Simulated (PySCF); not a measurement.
Te(SiMe3)(OSiH3), C₃H₁₂OSi₂Te, SMILES C[Si](C)(C)[Te]O[SiH3] (GFN2-xTB optimised geometry):

```
19

Te    -1.570     1.699     0.000
Si    -0.751    -0.702     0.000
C     -1.420    -1.561     1.571
C      1.162    -0.702     0.000
C     -1.411    -1.550    -1.580
H     -1.082    -2.590     1.610
H     -1.073    -1.066     2.472
H     -2.504    -1.567     1.593
H      1.562    -0.302     0.928
H      1.524    -0.078    -0.812
H      1.570    -1.699    -0.137
H     -1.196    -0.917    -2.436
H     -2.487    -1.695    -1.537
H     -0.947    -2.517    -1.751
O     -0.737     1.724    -1.846
Si    -0.824     2.859    -2.980
H     -2.213     3.113    -3.365
H     -0.049     2.210    -4.031
H     -0.233     4.115    -2.516
```

Level of theory: PBE0/def2-SVP, def2 effective core potentials past Kr in PySCF.

Question: What are the frontier orbital energies and the dipole moment?

Answer: HOMO-2 -8.52 eV, HOMO-1 -7.63 eV, HOMO -5.94 eV, LUMO -1.98 eV, LUMO+1 0.46 eV; dipole moment 1.94 D.

On the same geometry PBE/def2-SVP, def2 effective core potentials past Kr run with PySCF gives HOMO-2 -7.04 eV, HOMO-1 -6.44 eV, HOMO -4.80 eV, LUMO -2.80 eV, LUMO+1 -0.38 eV; dipole moment 1.89 D.
